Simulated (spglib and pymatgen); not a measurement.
Simulated powder pattern, Cu Kα1, λ = 1.54056 Å (kinematic, ideal powder, no thermal factors, no anomalous dispersion; the 14 strongest lines at most, above 1 %, up to 2θ = 90°):

```tsv
2θ (°)	I/Imax (%)
20.84	79
29.64	63
33.23	63
36.51	31
39.55	16
42.41	11
47.70	100
52.59	62
54.91	25
69.76	22
73.71	20
77.58	15
81.39	20
85.17	13
```

Problem. Which structure gives this pattern?
(A) P3Ir, Im-3 (No. 204), a = b = c = 8.0437 Å, α = β = γ = 90.00°
(B) IrF3, R-3c, hexagonal axes (No. 167), a = b = 4.9589 Å, c = 13.7148 Å, α = β = 90.00°, γ = 120.00°
(C) NbAs, I4₁md (No. 109), a = b = 3.4665 Å, c = 11.8101 Å, α = β = γ = 90.00°
(D) As3Ir, Im-3 (No. 204), a = b = c = 8.5186 Å, α = β = γ = 90.00°

Solution. D, As3Ir, Im-3 (No. 204), a = b = c = 8.5186 Å, α = β = γ = 90.00°

Other candidates: P3Ir, DFT-relaxed, Materials Project mp-13853; NbAs, DFT-relaxed, Materials Project mp-2059; IrF3, DFT-relaxed, Materials Project mp-2437.

Structure: Materials Project mp-540912, relaxed with DFT. By spglib and pymatgen, symprec 0.01 Å.
